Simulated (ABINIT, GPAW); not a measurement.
An ABINIT input for a self-consistent single point of Li₃Tl (Fm-3m, 4 atoms in the cell) (DFT, PBEsol, plane waves, norm-conserving pseudopotentials (PseudoDojo nc-sr-04 PBEsol standard)):

```
# Li3Tl, PseudoDojo nc-sr-04 PBEsol standard
pp_dirpath "./"
pseudos "Li.upf, Tl.upf"
acell 8.8403913002 8.8403913002 8.8403913002
rprim
         0.0000000000    0.7071067812    0.7071067812
         0.7071067812    0.0000000000    0.7071067812
         0.7071067812    0.7071067812    0.0000000000
natom 4
ntypat 2
znucl 3 81
typat 1 1 1 2
xcart
         9.3766509550    9.3766509550    9.3766509550
         3.1255503183    3.1255503183    3.1255503183
         6.2511006367    6.2511006367    6.2511006367
         0.0000000000    0.0000000000    0.0000000000
ecut 74 Ry
ixc -116133
occopt 3
tsmear 0.00367493
nband 16
kptopt 1
ngkpt 6 6 6
nshiftk 1
shiftk 0 0 0
nstep 100
tolvrs 1.0e-10
prtwf 0
prtden 0
enunit 2
```

Give the GPAW input for the same structure, mesh, smearing and functional.

This is the input that was run; spellings and numerical settings could be chosen otherwise.

```python
from ase import Atoms
from ase.units import GPa
from gpaw import GPAW

atoms = Atoms(['Li', 'Li', 'Li', 'Tl'],
              cell=[[0.000000, 3.307940, 3.307940],
                    [3.307940, 0.000000, 3.307940],
                    [3.307940, 3.307940, 0.000000]],
              positions=[[4.961910, 4.961910, 4.961910],
                         [1.653970, 1.653970, 1.653970],
                         [3.307940, 3.307940, 3.307940],
                         [0.000000, 0.000000, 0.000000]],
              pbc=True)

calc = GPAW(mode={'name': 'pw', 'ecut': 550},
            xc='PBEsol',
            kpts={'size': (6, 6, 6), 'gamma': True},
            occupations={'name': 'fermi-dirac', 'width': 0.1},
            nbands=-8,
            convergence={'forces': 0.001},
            symmetry={'symmorphic': False, 'tolerance': 0.0005},
            maxiter=120)

atoms.calc = calc

energy = atoms.get_potential_energy()
print('Energy (eV):', round(energy, 6))
forces = atoms.get_forces()
print('Forces (eV/Ang):')
print(forces.round(5))
stress = atoms.get_stress()
print('Stress (GPa, Voigt):', (stress / GPa).round(4))
```

Basis settings and potentials, where a program has them, do not carry over. This input uses DFT PBEsol, plane waves, GPAW PAW datasets PBEsol (made by gpaw-setup). Both were run: pressure -0.26 GPa in ABINIT and -0.38 in GPAW.

On GPAW: the starting cell comes from a database of computed structures (which also holds hypothetical and non-ambient phases and stackings), without a prior relaxation at this level.

On ABINIT: the starting cell comes from a database of computed structures (which also holds hypothetical and non-ambient phases and stackings), without a prior relaxation at this level.
